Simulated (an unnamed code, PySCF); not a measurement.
System: C4H5FO, charge 0, multiplicity 1. SMILES: CC1=C(F)OC1
Coordinates optimised at B3LYP-D3(BJ)/def2-TZVP (unnamed code):
```xyz
11

C      2.0730    -0.3381     0.2524
C      0.6025    -0.3348     0.0876
C     -0.3950     0.5299    -0.0761
F     -0.5644     1.8289    -0.1734
O     -1.4825    -0.2883    -0.1485
C     -0.4876    -1.3874     0.0291
H      2.3749    -0.7906     1.2015
H      2.4587     0.6817     0.2341
H      2.5705    -0.8960    -0.5463
H     -0.7114    -1.9295     0.9467
H     -0.5110    -2.0374    -0.8444
```


Wanted: enthalpy of formation at 298 K (from the atomisation energy, B3LYP-D3(BJ)/def2-TZVP harmonic zero-point and thermal terms from PySCF, and the atoms' enthalpies of formation in the G2/97 table; no spin-orbit terms, and no core term in the frozen-core levels), in kcal/mol. Valence correlation only, unless marked. Open shells are spin-unrestricted. Spin-orbit coupling is left out. Non-relativistic. The coupled-cluster limit lacks core correlation, which all-electron functionals hold. CBS marks a two-point X^-3 extrapolation of the correlation energy; Hartree-Fock from the larger set. [CCSD(T)-MP2]/basis is that difference in the basis named.

```
level              program  enthalpy of formation at 298 K (kcal/mol)
-----------------  -------  -----------------------------------------
revPBE/def2-TZVPD  unnamed                                      -39.5
```

What does RI-MP2/CBS(cc-pVTZ,cc-pVQZ)+[CCSD(T)-MP2]/cc-pVTZ (unnamed code) give?

-43.8 kcal/mol, so revPBE/def2-TZVPD differs from it by 4.3 kcal/mol.
